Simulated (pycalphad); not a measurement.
All values are pycalphad results on the COST 507 light-alloy database (1999) (1 atm), not direct measurements. These are 1990s assessments: newer ones move some temperatures and phases. Kinetics are ignored, which matters at the lower temperatures.

Task: How does the equilibrium phase assembly of Mg-0.51Al-15.16Li (at.%) change on cooling from 777 °C to 77 °C?

Result: 
```csv
T (°C),phases above,phases below
612.4,LIQUID,HCP_A3 + LIQUID
585.3,HCP_A3 + LIQUID,HCP_A3
267.5,HCP_A3,ALLI + HCP_A3
```
Changes were sought between steps of 20 K, so a narrower field can be missed.

Database names, with the compositions (at.%) that they take in these runs: ALLI: Li 50 Al 44 Mg 6. HCP_A3 is hcp.
